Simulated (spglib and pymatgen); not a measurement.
```
CELL_PARAMETERS angstrom
      7.75224     0.00000     0.00000
      0.00000     2.39697     4.24634
      0.00000    -2.39697     4.24634
ATOMIC_POSITIONS crystal
  Mg 0.81243 0.66658 0.66658
  Mg 0.18757 0.66658 0.66658
  Mg 0.68517 0.33330 0.33330
  Mg 0.31483 0.33330 0.33330
  Co 0.75492 0.99479 0.99479
  Co 0.24508 0.99479 0.99479
  Co 0.00000 0.17822 0.65918
  Co 0.00000 0.65918 0.17822
  Ni 0.00000 0.17301 0.17301
  Ni 0.50000 0.83080 0.33920
  Ni 0.50000 0.33920 0.83080
  Ni 0.50000 0.83113 0.83113
```

Task: Give it as an XYZ file.

Result: 
```xyz
12
Lattice="7.7522 0.0000 0.0000 0.0000 2.3970 4.2463 0.0000 -2.3970 4.2463" Properties=species:S:1:pos:R:3 pbc="T T T"
Mg     6.2982     0.0000     5.6611
Mg     1.4541     0.0000     5.6611
Mg     5.3116     0.0000     2.8306
Mg     2.4406     0.0000     2.8306
Co     5.8523     0.0000     8.4484
Co     1.8999     0.0000     8.4484
Co     0.0000    -1.1528     3.5559
Co     0.0000     1.1528     3.5559
Ni     0.0000     0.0000     1.4693
Ni     3.8761     1.1784     4.9682
Ni     3.8761    -1.1784     4.9682
Ni     3.8761     0.0000     7.0585
```

Coordinates from mp-1222071 of the Materials Project (computed, not measured). By spglib and pymatgen, symprec 0.01 Å.
